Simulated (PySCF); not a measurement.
Gas-phase reaction: 2 GeH₂Cl₂ + 3 H₂ → Ge₂H₆ + 4 HCl

Computed with PySCF and rigid-rotor harmonic-oscillator thermochemistry at 1 bar. † marks an energy on the PBE0/def2-TZVP geometry and frequencies; other levels use their own. MP2 and CCSD(T) freeze the core. 6-31G* has spherical d functions here. All species are closed-shell singlets. B3LYP is the form with VWN-RPA correlation. Ge: all electrons, no relativistic terms. MP2 isn't extrapolated to the basis-set limit. CCSD(T) isn't extrapolated to the basis-set limit.

| level | ΔH°(298 K), kJ |
|---|---|
| B3LYP/6-31G* | [?] |
| CCSD(T)/def2-SVP† | 173 |
| HF/6-31G* | 224 |
| MP2/def2-SVP† | [?] |
| PBE/def2-TZVP† | 205 |
| PBE0/def2-QZVP† | 189 |
| PBE0/def2-SVP† | [?] |

Q: What belongs in the gaps?

A: 
- B3LYP/6-31G*, ΔH°(298 K), kJ: 241
- MP2/def2-SVP†, ΔH°(298 K), kJ: 198
- PBE0/def2-SVP†, ΔH°(298 K), kJ: 190
